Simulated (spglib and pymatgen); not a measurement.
```cif
data_Cd8Co16O32
_chemical_formula_sum 'Cd8 Co16 O32'
_space_group_name_H-M_alt 'Fd-3m :1'
_space_group_IT_number 227
_space_group_name_Hall 'F 4d 2 3 -1d'
_cell_length_a 8.35998
_cell_length_b 8.35998
_cell_length_c 8.35998
_cell_angle_alpha 90.000
_cell_angle_beta 90.000
_cell_angle_gamma 90.000
loop_
_atom_site_label
_atom_site_type_symbol
_atom_site_symmetry_multiplicity
_atom_site_Wyckoff_symbol
_atom_site_fract_x
_atom_site_fract_y
_atom_site_fract_z
_atom_site_occupancy
Cd1 Cd 8 b 0.50000 0.50000 0.50000 1
Co1 Co 16 c 0.12500 0.12500 0.12500 1
O1 O 32 e 0.35382 0.35382 0.35382 1
```

Problem. What layers does a cut along (001) meet, and what is the surface unit cell?

Solution. Surface mesh 5.911 Å × 5.911 Å, angle 90.0°, area 34.94 Å². The stacking repeats (up to a lateral shift) every 4.180 Å. Layers (atoms within 0.1 Å grouped), per mesh:

```json
[
 {"layer": "1", "height (Å)": "0.00", "atoms": "Cd", "formal charge": "+2", "gap to next (Å)": "0.87"},
 {"layer": "2", "height (Å)": "0.87", "atoms": "O2", "formal charge": "-4", "gap to next (Å)": "0.18"},
 {"layer": "3", "height (Å)": "1.04", "atoms": "Co2", "formal charge": "+6", "gap to next (Å)": "0.18"},
 {"layer": "4", "height (Å)": "1.22", "atoms": "O2", "formal charge": "-4", "gap to next (Å)": "0.87"},
 {"layer": "5", "height (Å)": "2.09", "atoms": "Cd", "formal charge": "+2", "gap to next (Å)": "0.87"},
 {"layer": "6", "height (Å)": "2.96", "atoms": "O2", "formal charge": "-4", "gap to next (Å)": "0.18"},
 {"layer": "7", "height (Å)": "3.13", "atoms": "Co2", "formal charge": "+6", "gap to next (Å)": "0.18"},
 {"layer": "8", "height (Å)": "3.31", "atoms": "O2", "formal charge": "-4", "gap to next (Å)": "0.87"}
]
```

With formal charges Cd +2, Co +3, O -2: every repeat unit of whole layers carries a dipole, Tasker type III (polar); the ideal cut needs charge compensation.

Coordinates from mp-756301 of the Materials Project (computed, not measured). By spglib and pymatgen, symprec 0.01 Å.
